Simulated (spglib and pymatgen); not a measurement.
The cell below is in an arbitrary setting: basis, origin, orientation and order of atoms are not standard.

```cif
data_Cd8O24Pb8
_chemical_formula_sum 'Cd8 O24 Pb8'
_space_group_name_H-M_alt 'P 1'
_space_group_IT_number 1
_cell_length_a 9.08582
_cell_length_b 10.67922
_cell_length_c 10.35626
_cell_angle_alpha 90.000
_cell_angle_beta 124.744
_cell_angle_gamma 54.007
loop_
_space_group_symop_operation_xyz
  'x, y, z'
loop_
_atom_site_label
_atom_site_type_symbol
_atom_site_fract_x
_atom_site_fract_y
_atom_site_fract_z
_atom_site_occupancy
Cd1 Cd 0.52650 0.60883 0.26154 1
Cd2 Cd 0.96046 0.39185 0.22852 1
Cd3 Cd 0.96046 0.89185 0.72852 1
Cd4 Cd 0.52650 0.10883 0.26154 1
Cd5 Cd 0.09254 0.32581 0.79456 1
Cd6 Cd 0.52650 0.10883 0.76154 1
Cd7 Cd 0.52650 0.60883 0.76154 1
Cd8 Cd 0.09254 0.82581 0.29456 1
O1 O 0.33068 0.85571 0.53083 1
O2 O 0.24692 0.61064 0.52827 1
O3 O 0.24692 0.88660 0.21523 1
O4 O 0.26416 0.84499 0.77073 1
O5 O 0.78884 0.87267 0.03307 1
O6 O 0.80608 0.33106 0.30785 1
O7 O 0.26416 0.34499 0.49001 1
O8 O 0.24692 0.11064 0.71523 1
O9 O 0.26416 0.63501 0.99001 1
O10 O 0.33068 0.35571 0.79643 1
O11 O 0.80608 0.60702 0.99481 1
O12 O 0.78884 0.08265 0.25235 1
O13 O 0.72232 0.65989 0.22665 1
O14 O 0.33068 0.05777 0.03083 1
O15 O 0.80608 0.10702 0.80785 1
O16 O 0.24692 0.38660 0.02827 1
O17 O 0.80608 0.83106 0.49481 1
O18 O 0.78884 0.37267 0.75235 1
O19 O 0.33068 0.55777 0.29643 1
O20 O 0.72232 0.15989 0.49225 1
O21 O 0.26416 0.13501 0.27073 1
O22 O 0.78884 0.58265 0.53307 1
O23 O 0.72232 0.86195 0.72665 1
O24 O 0.72232 0.36195 0.99225 1
Pb1 Pb 0.02650 0.07631 0.51154 1
Pb2 Pb 0.52650 0.35883 0.54720 1
Pb3 Pb 0.52650 0.85883 0.97588 1
Pb4 Pb 0.02650 0.64135 0.01154 1
Pb5 Pb 0.52650 0.35883 0.04720 1
Pb6 Pb 0.02650 0.14135 0.01154 1
Pb7 Pb 0.52650 0.85883 0.47588 1
Pb8 Pb 0.02650 0.57631 0.51154 1
```

Q: Determine the space group and list the independent atoms.

A: Orthorhombic, point group mmm, Pearson symbol oI80; the primitive cell holds 40 atoms. Sites, in one of the equivalent choices of origin:

Space group Ibca (No. 73); a = 10.3563 Å, b = 10.4360 Å, c = 10.6792 Å, α = 90.00°, β = 90.00°, γ = 90.00°

| atom | site | symmetry | x | y | z |
|---|---|---|---|---|---|
| Cd | 8d | .2. | 0.2500 | 0.2830 | 0.0000 |
| Cd | 8a | -1 | 0.0000 | 0.0000 | 0.0000 |
| Pb | 8c | 2.. | 0.2143 | 0.0000 | 0.2500 |
| Pb | 8e | ..2 | 0.0000 | 0.2500 | 0.2175 |
| O | 16f | 1 | 0.1328 | 0.4021 | 0.1490 |
| O | 16f | 1 | 0.0935 | 0.1398 | 0.3620 |
| O | 16f | 1 | 0.1404 | 0.1312 | 0.1050 |

The structure is the DFT-relaxed one (GGA, GGA+U or r2SCAN) of Materials Project entry mp-685257. By spglib and pymatgen, symprec 0.01 Å.
